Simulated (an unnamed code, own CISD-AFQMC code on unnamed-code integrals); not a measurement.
H2OSi, SMILES `O[SiH]` (excited triplet; H–O–Si–H torsion 98°) (charge 0, multiplicity 3). This triplet is an excited state, 1.72 eV above the relaxed singlet at the level composite: frozen-core CCSD(T) with HF/cc-pV5Z and the correlation energy extrapolated as X^-3 from cc-pVQZ and cc-pV5Z, plus CCSDT(Q) minus CCSD(T) in cc-pVTZ // PBE0-D3(BJ)/def2-TZVP (unnamed code).

Z-matrix (Å, degrees):
```
Si
O 1 1.6542
H 2 0.9599 1 116.46
H 1 1.4972 2 116.23 3 -97.77
```
Charge 0, spin multiplicity 3.

Frozen-core energies in cc-pVDZ from the unnamed code at a geometry from PBE0-D3(BJ)/def2-TZVP; the HF reference has <S^2> = 2.01 and the T1 diagnostic is 0.020.

```
level  energy (Ha)
-----  -----------
HF      -364.90746
MP2     -365.16193
CCSD    -365.18122
```

Question: Estimate the energies of CCSD(T), CCSDT, CCSDT(Q), phaseless AFQMC, CISD trial (own CISD-AFQMC code on the unnamed code integrals; ±0.37 mHa) and CCSDTQ, and give each level's difference from CCSDTQ.

Answer: 
| level | energy (Ha) | difference from CCSDTQ (mHa) |
|---|---|---|
| MP2 | -365.16193 | 26.80 |
| CCSD | -365.18122 | 7.51 |
| CCSD(T) | -365.18741 | 1.33 |
| CCSDT | -365.18810 | 0.63 |
| CCSDT(Q) | -365.18881 | -0.08 |
| phaseless AFQMC, CISD trial (own CISD-AFQMC code on the unnamed code integrals; ±0.37 mHa) | -365.18862 | 0.12 |
| CCSDTQ | -365.18874 | 0.00 |
